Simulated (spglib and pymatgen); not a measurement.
Space group Pnma (No. 62); a = 7.4526 Å, b = 4.4494 Å, c = 7.9468 Å, α = 90.00°, β = 90.00°, γ = 90.00°

```json
[
 {"atom": "Li", "site": "4c", "symmetry": ".m.", "x": "0.1569", "y": "0.2500", "z": "0.5716"},
 {"atom": "Eu", "site": "4c", "symmetry": ".m.", "x": "0.0092", "y": "0.2500", "z": "0.2038"},
 {"atom": "As", "site": "4c", "symmetry": ".m.", "x": "0.2258", "y": "0.7500", "z": "0.4039"}
]
```

List all atoms of the conventional cell.

12 atoms, in fractional coordinates:

```csv
atom,x,y,z
Li,0.1569,0.2500,0.5716
Li,0.3431,0.7500,0.0716
Li,0.6569,0.2500,0.9284
Li,0.8431,0.7500,0.4284
Eu,0.0092,0.2500,0.2038
Eu,0.4908,0.7500,0.7038
Eu,0.5092,0.2500,0.2962
Eu,0.9908,0.7500,0.7962
As,0.2258,0.7500,0.4039
As,0.2742,0.2500,0.9039
As,0.7258,0.7500,0.0961
As,0.7742,0.2500,0.5961
```

Structure: Materials Project mp-1095352, relaxed with DFT. Analysis: spglib and pymatgen, 0.01 Å.
